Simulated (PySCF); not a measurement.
PySCF input for ClO3Re, SMILES [O]=[Re](=[O])(=[O])[Cl] (connectivity only; charge and spin as stated), charge -1, multiplicity 2, IEF-PCM-M06-2X/def2-SVPD. Geometry: B3LYP-D3(BJ)/def2-SVPD. The spin state was assumed, not searched. The isomer is the one that the SMILES or the coordinates give; other isomers of the formula were not compared. The def2 effective core potentials stand for the cores of Re; spin–orbit coupling is left out.

```python
import numpy as np
from pyscf import gto, scf, dft
from pyscf.solvent import pcm

mol = gto.M(
    atom='''
    Re    0.26169850    0.00174845    0.00000000
    O     1.51804270   -1.19930032    0.00000001
    O     0.32946813    0.87580345    1.50800082
    O     0.32946813    0.87580342   -1.50800084
    Cl   -2.17901287   -0.26762270    0.00000000
    ''',
    basis='def2-SVPD',
    ecp={'Re': 'def2-svp'},
    charge=-1,
    spin=1,
    max_memory=1600,
    verbose=3,
)
mf = dft.UKS(mol, xc='m06-2x').density_fit(auxbasis='def2-universal-jkfit')
mf.grids.level = 4
mf.conv_tol = 1e-9
mf.max_cycle = 100
mf.kernel()
fine, coarse = mf.grids, dft.Grids(mol).set(level=1).build(with_non0tab=True)
for _ in range(3):  # follow internal instabilities
    mf.grids = coarse
    mo, _, stable, _ = mf.stability(return_status=True, nroots=4)
    mf.grids = fine
    if stable:
        break
    mf.kernel(mf.make_rdm1(mo, mf.mo_occ))
res = {}
for name, eps in {'water': 78.355, '2-propanol': 19.264, 'dichloromethane': 8.93}.items():
    s = mf.PCM()
    s.with_solvent.method, s.with_solvent.eps, s.with_solvent.lebedev_order = 'IEF-PCM', eps, 17
    s.kernel(mf.make_rdm1())
    res[name] = (s.e_tot, eps, s.dip_moment(), s.mo_energy, s.converged)
    print(f'{name}: electrostatic solvation free energy {(s.e_tot - mf.e_tot) * 627.509474:.3f} kcal/mol')
```

Output:

```

WARN: HOMO -0.401880456376678 >= LUMO -0.401880456376677

converged SCF energy = -763.821186529302  <S^2> = 0.75940408  2S+1 = 2.0093821
<class 'pyscf.df.df_jk.DFUKS'> wavefunction is stable in the internal stability analysis

WARN: PCM is an experimental feature. It is still in testing.
Features and APIs may be changed in the future.

converged SCF energy = -763.902752161104  <S^2> = 0.75890174  2S+1 = 2.008882

WARN: System has nonzero charge -1; the dipole moment is origin-dependent.
Location of origin: [0. 0. 0.]

Dipole moment(X, Y, Z, Debye):  0.31409, -0.97489,  0.00001
water: electrostatic solvation free energy -51.183 kcal/mol

WARN: PCM is an experimental feature. It is still in testing.
Features and APIs may be changed in the future.

converged SCF energy = -763.899416508182  <S^2> = 0.75893335  2S+1 = 2.0089135

WARN: System has nonzero charge -1; the dipole moment is origin-dependent.
Location of origin: [0. 0. 0.]

Dipole moment(X, Y, Z, Debye):  0.32917, -0.94410, -0.00002
2-propanol: electrostatic solvation free energy -49.090 kcal/mol

WARN: PCM is an experimental feature. It is still in testing.
Features and APIs may be changed in the future.

converged SCF energy = -763.894324604492  <S^2> = 0.75897864  2S+1 = 2.0089586

WARN: System has nonzero charge -1; the dipole moment is origin-dependent.
Location of origin: [0. 0. 0.]

Dipole moment(X, Y, Z, Debye):  0.35141, -0.90217, -0.00002
dichloromethane: electrostatic solvation free energy -45.895 kcal/mol
```

Self-consistency was reached.
